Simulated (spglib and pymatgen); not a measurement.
Simulated powder pattern, Co Kα, λ = 1.79026 Å (kinematic, ideal powder, no thermal factors, no anomalous dispersion; the 14 strongest lines at most, above 1 %, up to 2θ = 90°):

```json
[
 {"2θ (°)": "36.54", "I/Imax (%)": "16"},
 {"2θ (°)": "42.38", "I/Imax (%)": "20"},
 {"2θ (°)": "46.49", "I/Imax (%)": "16"},
 {"2θ (°)": "47.26", "I/Imax (%)": "45"},
 {"2θ (°)": "47.49", "I/Imax (%)": "100"},
 {"2θ (°)": "48.92", "I/Imax (%)": "31"},
 {"2θ (°)": "51.44", "I/Imax (%)": "68"},
 {"2θ (°)": "52.39", "I/Imax (%)": "19"},
 {"2θ (°)": "52.52", "I/Imax (%)": "15"},
 {"2θ (°)": "54.04", "I/Imax (%)": "61"},
 {"2θ (°)": "57.38", "I/Imax (%)": "13"},
 {"2θ (°)": "77.65", "I/Imax (%)": "22"},
 {"2θ (°)": "89.09", "I/Imax (%)": "17"},
 {"2θ (°)": "89.37", "I/Imax (%)": "13"}
]
```

Question: To which candidate does the pattern belong?
(A) Zn15B6Rh17, Pmm2 (No. 25), a = 2.8555 Å, b = 11.0750 Å, c = 14.9159 Å, α = β = γ = 90.00°
(B) Er2B6Rh, Pbam (No. 55), a = 9.1108 Å, b = 11.4372 Å, c = 3.6227 Å, α = β = γ = 90.00°
(C) Er(BRh)4, I4₁/acd, origin choice 1 (No. 142), a = b = 7.5425 Å, c = 14.9037 Å, α = β = γ = 90.00°
(D) Lu(BRh)4, I4₁/acd, origin choice 1 (No. 142), a = b = 7.5167 Å, c = 14.8961 Å, α = β = γ = 90.00°

Answer: A, Zn15B6Rh17, Pmm2 (No. 25), a = 2.8555 Å, b = 11.0750 Å, c = 14.9159 Å, α = β = γ = 90.00°

Other candidates: Lu(BRh)4, DFT-relaxed, Materials Project mp-1006099; Er(BRh)4, DFT-relaxed, Materials Project mp-14481; Er2B6Rh, DFT-relaxed, Materials Project mp-1212905.

Structure: Materials Project mp-1215838, relaxed with DFT. Analysis: spglib and pymatgen, 0.01 Å.
